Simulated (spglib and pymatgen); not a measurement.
Space group Fd-3m, origin choice 1 (No. 227); a = b = c = 7.0492 Å, α = β = γ = 90.00°

```
atom  site  symmetry       x       y       z
----  ----  --------  ------  ------  ------
Hf      8b      -43m  0.5000  0.5000  0.5000
Cr     16c      .-3m  0.1250  0.1250  0.1250
```

Question: How many optical modes are there at Γ, of which symmetry, and which show in IR and Raman spectra?

Answer: Point group m-3m, 6 atoms in the primitive cell, 18 modes. Γ = T2g + A2u + Eu + 3T1u + T2u. Acoustic: T1u. IR active: 2T1u. Raman active: T2g. Silent: A2u + Eu + T2u. (Labels as in phonopy's character tables, standard setting.)

Coordinates from mp-819 of the Materials Project (computed, not measured). Analysis: spglib and pymatgen, 0.01 Å.
